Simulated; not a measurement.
Input for the program: R-r2SCAN/def2-TZVPPD on AsH3 (SMILES [AsH3]) with ghost functions, monomers drawn apart or pushed together. Files ending in .json are basis or fitting sets from the Basis Set Exchange.

Input for the program:
```yaml
crystal:
  periodic: [false, false, false]
  atoms:
    - {symbol: As, position_ang: [-0.47458338, -0.15376896, 5.01649574]}
    - {symbol: H, position_ang: [0.74831376, 0.74857263, 5.10461390]}
    - {symbol: H, position_ang: [0.38094909, -1.40568587, 4.88160197]}
    - {symbol: H, position_ang: [-0.55425939, -0.29751043, 6.53619636]}
basis:
  gaussian:
    orbitals: def2-TZVPPD.json
    ghost_atoms:
      - {symbol: C, position_ang: [0.67961374, 0.21391318, -0.39599654]}
      - {symbol: N, position_ang: [1.23491063, 0.01474633, 0.58633894]}
      - {symbol: H, position_ang: [0.16018253, 0.39957832, -1.30911524]}
hamiltonian:
  xc: {name: r2SCAN}
scf: {lower_state_search: off}
```

Output:

```
Functional definition: r2SCAN
[...]
these checks for a lower state are left out or cut short: stability, starts, cluster_reference, orbital_swaps, neighbouring_geometries, increment
integrals: 0.08 GiB planned
969 factors; their error is unknown
mean field: 0.64 GiB planned
mean field evaluation 1: about -60889.2075 eV, gradient 1.3e1 eV
mean field evaluation 2: about -60889.4592 eV, gradient 8.0e0 eV
mean field evaluation 4: about -60889.5758 eV, gradient 5.2e-1 eV
mean field evaluation 8: about -60889.5679 eV, gradient 2.4e-3 eV
mean field -60889.56792791 eV, -2237.6503489191 hartree, gradient 3.3e-6 eV, S^2 0.000000; 0 other end points of the search recorded, 0 dependent functions left out
reference -60889.56793800 eV, -2237.6503492899 hartree; 18, 18 occupied and 178, 178 virtual orbitals, 969 factors
Total energy: -60889.56793800 eV, -2237.6503492899 hartree
Checks for a lower state left out: stability, starts, cluster_reference, orbital_swaps, neighbouring_geometries, increment
```

The run converged.

Cost: around 4 core-seconds (rough).
